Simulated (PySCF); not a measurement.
Isomers of C3H4O. Isolated molecules, 0 K electronic values unless said otherwise. One relaxed conformer stands for each flexible species; it need not be the lowest. Strings in code marks are SMILES.

The numbers are results of M06-2X/def2-TZVP (PySCF), not measurements. Excitations are Tamm–Dancoff values on a coarser integration grid. The basis has no diffuse functions, so Rydberg states are missing or too high.

```tsv
species	T1 excitation (TDA) (eV)	S1 excitation (TDA) (eV)	S1 oscillator strength
`C#CCO`	5.71	[?]	0.000
`C#COC`	[?]	6.26	[?]
`O1[C@H]2C[C@@H]12`	5.84	6.97	0.052
`C1OC1=C`	4.96	[?]	[?]
`C(=C=C)O`	4.30	4.55	0.000
`C(C=O)=C` (C–C–C–O torsion 180°)	3.28	3.75	0.000
`CC#CO`	5.91	6.13	0.003
`CC1=CO1`	3.28	5.01	0.101
`O=C=CC`	[?]	3.53	[?]
`O=C1CC1`	3.17	3.62	[?]
`OC1CC=1` (H–O–C–C torsion 180°)	4.93	6.34	0.000
`OC1C=C1` (H–O–C–C torsion 97°)	[?]	5.98	0.002
```

Problem. Some entries are withheld; supply them.

Solution. 
- `C#CCO`, S1 excitation (TDA) (eV): 6.12
- `C#COC`, T1 excitation (TDA) (eV): 6.03
- `C#COC`, S1 oscillator strength: 0.000
- `C1OC1=C`, S1 excitation (TDA) (eV): 7.24
- `C1OC1=C`, S1 oscillator strength: 0.000
- `O=C=CC`, T1 excitation (TDA) (eV): 3.26
- `O=C=CC`, S1 oscillator strength: 0.000
- `O=C1CC1`, S1 oscillator strength: 0.000
- `OC1C=C1` (H–O–C–C torsion 97°), T1 excitation (TDA) (eV): 5.13
